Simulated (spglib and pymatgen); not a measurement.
Space group Fm-3m (No. 225); a = b = c = 10.979 Å, α = β = γ = 90.00°

```json
[
 {"atom": "Cs", "site": "8c", "symmetry": "-43m", "x": "0.2500", "y": "0.2500", "z": "0.2500"},
 {"atom": "Ag", "site": "4b", "symmetry": "m-3m", "x": "0.5000", "y": "0.5000", "z": "0.5000"},
 {"atom": "Au", "site": "4a", "symmetry": "m-3m", "x": "0.0000", "y": "0.0000", "z": "0.0000"},
 {"atom": "Br", "site": "24e", "symmetry": "4m.m", "x": "0.0000", "y": "0.0000", "z": "0.2471"}
]
```

**Question.** List the strongest reflections for Cu Kα radiation (λ = 1.54184 Å).

**Answer.** Simulated powder pattern, Cu Kα, λ = 1.54184 Å (kinematic, ideal powder, no thermal factors, no anomalous dispersion; the 30 strongest lines at most, above 1 %, up to 2θ = 90°):

```json
[
 {"2θ (°)": "13.97", "I/Imax (%)": "7.1", "hkl": "(111)"},
 {"2θ (°)": "16.15", "I/Imax (%)": "22", "hkl": "(200)"},
 {"2θ (°)": "22.91", "I/Imax (%)": "71", "hkl": "(220)"},
 {"2θ (°)": "26.93", "I/Imax (%)": "3.7", "hkl": "(311)"},
 {"2θ (°)": "28.16", "I/Imax (%)": "34", "hkl": "(222)"},
 {"2θ (°)": "32.62", "I/Imax (%)": "100", "hkl": "(400)"},
 {"2θ (°)": "35.64", "I/Imax (%)": "1.4", "hkl": "(331)"},
 {"2θ (°)": "36.60", "I/Imax (%)": "12", "hkl": "(420)"},
 {"2θ (°)": "40.24", "I/Imax (%)": "33", "hkl": "(422)"},
 {"2θ (°)": "42.80", "I/Imax (%)": "2.2", "hkl": "(511)+(333)"},
 {"2θ (°)": "46.81", "I/Imax (%)": "72", "hkl": "(440)"},
 {"2θ (°)": "49.09", "I/Imax (%)": "2.2", "hkl": "(531)"},
 {"2θ (°)": "49.83", "I/Imax (%)": "6.2", "hkl": "(442)+(600)"},
 {"2θ (°)": "52.73", "I/Imax (%)": "15", "hkl": "(620)"},
 {"2θ (°)": "55.52", "I/Imax (%)": "14", "hkl": "(622)"},
 {"2θ (°)": "58.22", "I/Imax (%)": "25", "hkl": "(444)"},
 {"2θ (°)": "60.19", "I/Imax (%)": "1.3", "hkl": "(551)+(711)"},
 {"2θ (°)": "60.84", "I/Imax (%)": "2.7", "hkl": "(640)"},
 {"2θ (°)": "63.40", "I/Imax (%)": "17", "hkl": "(642)"},
 {"2θ (°)": "65.28", "I/Imax (%)": "1.1", "hkl": "(553)+(731)"},
 {"2θ (°)": "68.35", "I/Imax (%)": "11", "hkl": "(800)"},
 {"2θ (°)": "70.76", "I/Imax (%)": "3.5", "hkl": "(644)+(820)"},
 {"2θ (°)": "73.14", "I/Imax (%)": "8.4", "hkl": "(822)+(660)"},
 {"2θ (°)": "75.49", "I/Imax (%)": "5.8", "hkl": "(662)"},
 {"2θ (°)": "77.81", "I/Imax (%)": "32", "hkl": "(840)"},
 {"2θ (°)": "80.11", "I/Imax (%)": "2.4", "hkl": "(842)"},
 {"2θ (°)": "82.40", "I/Imax (%)": "4.2", "hkl": "(664)"},
 {"2θ (°)": "86.94", "I/Imax (%)": "25", "hkl": "(844)"},
 {"2θ (°)": "89.20", "I/Imax (%)": "1.2", "hkl": "(860)+(10 0 0)"}
]
```

Structure: Materials Project mp-1113575, relaxed with DFT. Worked out with spglib and pymatgen to 0.01 Å.
